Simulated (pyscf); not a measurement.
Routes from silanol (HO–SiH₃) + HO–SnH₃

Candidate steps break at most two bonds and form at most two. Each was searched with GFN2-xTB (tblite) first. Single points on ωB97X-D3(BJ)/def2-SVP structures (PySCF, gas phase). Energies: ωB97M-D3(BJ)/def2-TZVP, kcal/mol, from the separated reactants, singlet surface; ΔG‡ with ideal gas, 1 atm, RRHO with modes under 100 cm⁻¹ raised to 100, one conformer, R ln 2 for chiral ones without a mode under 150 cm⁻¹.

```
products                                                                type   ΔE‡    ΔE  ΔG‡ 298 K  ΔG‡ 900 K  ν‡ (cm⁻¹)
-----------------  ---------------------------------------------------------  ----  ----  ---------  ---------  ---------
H₃Si–O–SnH₃ + H₂O  four-centre exchange (H–O, O–Sn broken, O–Sn, H–O formed)   6.1  -4.2       17.2       41.3       676i
H₃Si–O–SnH₃ + H₂O  four-centre exchange (O–Si, H–O broken, O–Si, H–O formed)  17.2  -4.2       29.2       54.6       757i
```

Row 1: On the reactant side the descent ends in a bound adduct, 9.4 kcal/mol under the separated species and 13.7 kcal/mol under the saddle at ωB97X-D3(BJ)/def2-TZVP. On the product side the descent ends in a complex (not fully relaxed), 7.5 kcal/mol under the separated species and 17.5 kcal/mol under the saddle at ωB97X-D3(BJ)/def2-TZVP. Row 2: On the reactant side the descent ends in a complex (not fully relaxed), 4.3 kcal/mol under the separated species and 20.0 kcal/mol under the saddle at ωB97X-D3(BJ)/def2-TZVP. On the product side the descent ends in a complex, 5.0 kcal/mol under the separated species and 26.5 kcal/mol under the saddle at ωB97X-D3(BJ)/def2-TZVP. 

Plain bond fissions and candidates not yet searched are not listed, and one of them may be faster. Each barrier is that of the saddle found; lower ones may exist. Elements past Kr carry the def2 core potentials, without spin-orbit coupling.
